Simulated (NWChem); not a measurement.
|  | SMILES | formula | geometry optimised at |
|---|---|---|---|
| A | C#CCCCl | C4H5Cl | PBE0/def2-SVP |
| B | N1=COB(F)C1 | C2H3BFNO | PBE0/def2-SVP |
| C | C(#N)OB(F)C | C2H3BFNO | PBE0/def2-SVP |
| D | ClC1=CCC1 | C4H5Cl | PBE0/def2-SVP |

Problem. Rank by dipole moment, lowest first, as NWChem gives it at Hartree-Fock/def2-TZVP. Flexible species stand in one conformer each, which need not be the lowest.

Solution. B (0.07 D), D (1.75 D), A (2.16 D), C (4.99 D)
